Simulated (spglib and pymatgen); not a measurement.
Space group P6₃/mmc (No. 194); a = 8.7135 Å, b = 8.7135 Å, c = 8.4397 Å, α = 90.00°, β = 90.00°, γ = 120.00°

| atom | site | symmetry | x | y | z |
|---|---|---|---|---|---|
| Hf | 12k | .m. | 0.2011 | 0.4023 | 0.0591 |
| Hf | 6h | mm2 | 0.5400 | 0.0800 | 0.2500 |
| Fe | 2c | -6m2 | 0.3333 | 0.6667 | 0.2500 |
| W | 6h | mm2 | 0.2246 | 0.1123 | 0.2500 |
| W | 2a | -3m. | 0.0000 | 0.0000 | 0.0000 |

**Question.** List the spots of the zero-order Laue zone for the beam along [101].

**Answer.** one of each Friedel pair, out to 0.53 1/Å (kinematic intensities, thin crystal, no double diffraction; above 0.5 % of the strongest):

| hkl | g (1/Å) | d (Å) | I (%) |
|---|---|---|---|
| 010 | 0.133 | 7.546 | 7.7 |
| 2 0 -2 | 0.356 | 2.813 | 21 |
| 2 -2 -2 | 0.356 | 2.813 | 21 |
| 1 2 -1 | 0.370 | 2.702 | 1.5 |
| 1 -3 -1 | 0.370 | 2.702 | 1.5 |
| 030 | 0.398 | 2.515 | 57 |
| 2 1 -2 | 0.423 | 2.363 | 100 |
| 2 -3 -2 | 0.423 | 2.363 | 100 |
| 1 3 -1 | 0.492 | 2.031 | 5.9 |
| 1 -4 -1 | 0.492 | 2.031 | 5.9 |
| 3 -1 -3 | 0.499 | 2.003 | 1.1 |
| 3 -2 -3 | 0.499 | 2.003 | 1.1 |
| 2 2 -2 | 0.517 | 1.936 | 5.7 |
| 2 -4 -2 | 0.517 | 1.936 | 5.7 |
| 3 0 -3 | 0.533 | 1.875 | 2.9 |
| 3 -3 -3 | 0.533 | 1.875 | 2.9 |

Coordinates from mp-1194431 of the Materials Project (computed, not measured). Worked out with spglib and pymatgen to 0.01 Å.
